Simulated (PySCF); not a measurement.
C3H3BrF2. Atoms are numbered in the order given.

```xyz
9

C     -0.1780    -2.8013     0.0000
C      0.2873    -1.3886     0.0000
F      1.6183    -1.2302     0.0000
C     -0.4957    -0.3025     0.0000
F     -1.8246    -0.4130     0.0000
Br     0.1439     1.4642     0.0000
H      0.2056    -3.3282    -0.8896
H      0.2056    -3.3282     0.8896
H     -1.2739    -2.8496     0.0000
```
Charge 0, spin multiplicity 1.

Geometry optimised at B3LYP-D3(BJ)/def2-SVP.

Computed with HF/def2-TZVP run with PySCF.

Symmetry labels are those of the subgroup Cs that the program uses (full group Cs).

Computed valence orbital energies around the gap with their symmetry:
```
orbital  symmetry  energy (eV)
-------  --------  -----------
HOMO−7         A'       -18.64
HOMO−6         A'       -16.75
HOMO−5         A"       -16.06
HOMO−4         A'       -15.73
HOMO−3         A'       -14.54
HOMO−2         A"       -12.86
HOMO−1         A'       -11.91
HOMO           A"        -9.81
LUMO           A'         3.76
LUMO+1         A'         3.85
LUMO+2         A"         4.09
LUMO+3         A'         5.86
```
